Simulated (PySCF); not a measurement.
Gas-phase reaction: c-Si3H6 + 3 SiH4 = 6 SiH3

Method: PySCF energies (xtb for GFN2) plus ideal-gas RRHO corrections (1 bar). † marks an energy on the PBE0/def2-TZVP geometry and frequencies; other levels use their own. MP2 freezes the core. 6-31G* has spherical d functions here. Open shells (unrestricted): SiH3 (multiplicity 2); the rest are closed-shell singlets. GFN2 has no spin-polarisation term. B3LYP is the form with VWN-RPA correlation. c-Si3H6: computed as isolated molecules; such fragments, hydroxides, amides, oligomers or adducts are transient or little studied in the gas. MP2 isn't extrapolated to the basis-set limit; its ΔH°(298 K) is 755.3 kJ in def2-SVP and 803.5 kJ in def2-TZVPP. The harmonic model lacks anharmonicity and excited electronic states, which grow with temperature; levels with a mode under 35 cm⁻¹ are left out.

ΔH° and ΔS° at 298 K: B3LYP/def2-TZVP† 762 kJ, 381 J/K; GFN2-xTB 751 kJ, 377 J/K; HF/6-31G* 546 kJ, 390 J/K; HF/def2-TZVP† 541 kJ, 381 J/K; MP2/def2-SVP† 755 kJ, 381 J/K.

With the heat capacities included, give log10 K (1 bar) at 800, 1200, 1400, 2000, 2500 K from B3LYP/def2-TZVP†, GFN2-xTB, HF/6-31G*, HF/def2-TZVP†, MP2/def2-SVP†.


```tsv
T (K)	B3LYP/def2-TZVP†	GFN2-xTB	HF/6-31G*	HF/def2-TZVP†	MP2/def2-SVP†
800	-30.0	-29.4	-15.4	-15.5	-29.6
1200	-13.7	-13.4	-3.7	-4.0	-13.4
1400	-9.1	-8.9	-0.4	-0.8	-8.8
2000	-0.9	-0.9	5.4	4.9	-0.7
2500	2.8	2.8	8.0	7.5	3.0
```
